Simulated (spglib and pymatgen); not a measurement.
# Tl$_{2}$Ni$_{3}$S$_{2}$: a form to analyse

Here is the system:

```
Tl2Ni3S2
1.0
    2.74812     1.58663     4.61017
   -2.74812     1.58663     4.61017
    0.00000    -3.17326     4.61017
Tl Ni S
2 3 2
Cartesian
  2.74812   1.58663   4.61017
  0.00000   0.00000   6.91526
  1.37406   0.79332   9.22035
 -1.37406   0.79332   9.22035
  0.00000   1.58663   4.61017
  0.00000   0.00000  10.67726
  0.00000   0.00000   3.15326
```

Q: What is the symmetry of this crystal? Give space group, standard cell and sites.

A: Trigonal, point group -3m, Pearson symbol hR7; the primitive cell holds 7 atoms. Sites, in one of the equivalent choices of origin:

Space group R-3m, hexagonal axes (No. 166); a = 5.4962 Å, b = 5.4962 Å, c = 13.8305 Å, α = 90.00°, β = 90.00°, γ = 120.00°

```
atom  site  symmetry       x       y       z
----  ----  --------  ------  ------  ------
Tl      3a       -3m  0.0000  0.0000  0.0000
Tl      3b       -3m  0.0000  0.0000  0.5000
Ni      9e      .2/m  0.0000  0.5000  0.0000
S       6c        3m  0.0000  0.0000  0.2280
```

The structure is the DFT-relaxed one (GGA, GGA+U or r2SCAN) of Materials Project entry mp-554212. By spglib and pymatgen, symprec 0.01 Å.
